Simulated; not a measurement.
**Whose spectrum is this?**

Method: PBE, independent particles, without spin-orbit coupling, line width 0.1 eV (Gaussian); metals get a typed carrier damping. The response is along the first axis of the cell.

E (eV), Im ε and a bar:
```
     0.50      61.85 ##############################
     1.00      47.29 ######################
     1.50      28.79 #############
     2.00      17.07 #######
     2.50      13.93 #####
     3.00      10.66 ###
     3.50       8.26 ##
     4.00       8.26 ##
     4.50       7.72 ##
     5.00       8.05 ##
     5.50      10.50 ###
     6.00      10.21 ###
     6.50      11.33 ####
     7.00       9.16 ###
     7.50       8.14 ##
     8.00       6.25 #
     8.50       6.00 #
     9.00       5.23 #
     9.50       4.78 
    10.00       4.04
```

All candidates were run at this level. Which one is shown?
A. BaTiO3 (Pm-3m)
B. Co2Si (Pnma)
C. ZnS (P6_3mc)
D. Bi2Te3 (R-3m)

B. Co2Si (Pnma): a metal, with a Drude term, main peak of the conductivity above 1 eV at 6.31 eV. The others: Bi2Te3 (R-3m), least direct gap 0.29 eV, ε∞ = 43.14 along the first axis, strongest peak along the first axis at 1.60 eV; ZnS (P6_3mc), least direct gap 2.25 eV, ε∞ = 6.23 along the first axis, strongest peak along the first axis at 6.95 eV; BaTiO3 (Pm-3m), least direct gap 1.91 eV, ε∞ = 6.83 along the first axis, strongest peak along the first axis at 4.25 eV.

Measured cost of this study's runs, whether or not they are used above (PBE, cutoff 420 eV), on shared hosts:

| run | formula | atoms | k-mesh | dense mesh | hardware | wall time |
| --- | --- | --- | --- | --- | --- | --- |
| SCF and bands | Co2Si | 12 | 5×6×3 | – | 4 threads of Arm Neoverse N1 | 21 s |
| SCF and optical response | Co2Si | 12 | 5×6×3 | 4×6×4 | 4 threads of Arm Neoverse N1 | 22 min |
| SCF and bands | Bi2Te3 | 5 | 6×6×6 | – | 4 threads of Arm Neoverse V1 | 9.8 s |
| SCF and optical response | Bi2Te3 | 5 | 6×6×6 | 8×8×8 | 4 threads of Arm Neoverse V1 | 14 min |
| SCF and bands | ZnS | 4 | 7×7×4 | – | 4 threads of Arm Neoverse V1 | 3.7 s |
| SCF and optical response | ZnS | 4 | 7×7×4 | 9×9×4 | 4 threads of Arm Neoverse V1 | 79 s |
| SCF and bands | BaTiO3 | 5 | 6×6×6 | – | 4 threads of Intel Xeon Platinum 8488C (Sapphire Rapids) | 2 s |
| SCF and optical response | BaTiO3 | 5 | 6×6×6 | 6×6×6 | 4 threads of Intel Xeon Platinum 8488C (Sapphire Rapids) | 9.5 s |

[Logs are printed without paths, hosts, clocks, repeated set-up lines and the standing remarks that a program may print on its own settings, such as how far it seeks lower states.]
